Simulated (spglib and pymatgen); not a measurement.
## NdP₂: one structure

An unreduced description of a crystal follows.

```yaml
crystal:
  lattice:
    - [0.00000, -6.58694, 0.00000]
    - [1.34847, 0.00000, 9.78177]
    - [-2.68944, 6.58694, 9.78177]
  atoms:
    - { symbol: Nd, position: [0.98874, 0.79090, 0.47729] }
    - { symbol: Nd, position: [0.91426, 0.95148, 0.03269] }
    - { symbol: Nd, position: [0.35886, 0.79090, 0.97729] }
    - { symbol: Nd, position: [0.54414, 0.95148, 0.53269] }
    - { symbol: P, position: [0.09392, 0.40462, 0.55921] }
    - { symbol: P, position: [0.48548, 0.33776, 0.45077] }
    - { symbol: P, position: [0.41752, 0.40462, 0.05921] }
    - { symbol: P, position: [0.22055, 0.17695, 0.90343] }
    - { symbol: P, position: [0.97933, 0.17695, 0.40343] }
    - { symbol: P, position: [0.68245, 0.56543, 0.60655] }
    - { symbol: P, position: [0.80908, 0.33776, 0.95077] }
    - { symbol: P, position: [0.92367, 0.56543, 0.10655] }
```

Reduce this cell to its standard setting and name the space group.

Monoclinic, point group 2/m, Pearson symbol mP12; the primitive cell holds 12 atoms. Sites, in one of the equivalent choices of origin:

Space group P2₁/c (No. 14); a = 4.038 Å, b = 6.587 Å, c = 10.145 Å, α = γ = 90.00°, β = 105.37°

```
atom  site  symmetry       x       y       z
----  ----  --------  ------  ------  ------
Nd      4e         1  0.5803  0.3149  0.3580
P       4e         1  0.0334  0.6618  0.3376
P       4e         1  0.1942  0.3794  0.0458
```

Coordinates from mp-1209849 of the Materials Project (computed, not measured). (spglib and pymatgen; tolerance 0.01 Å.)
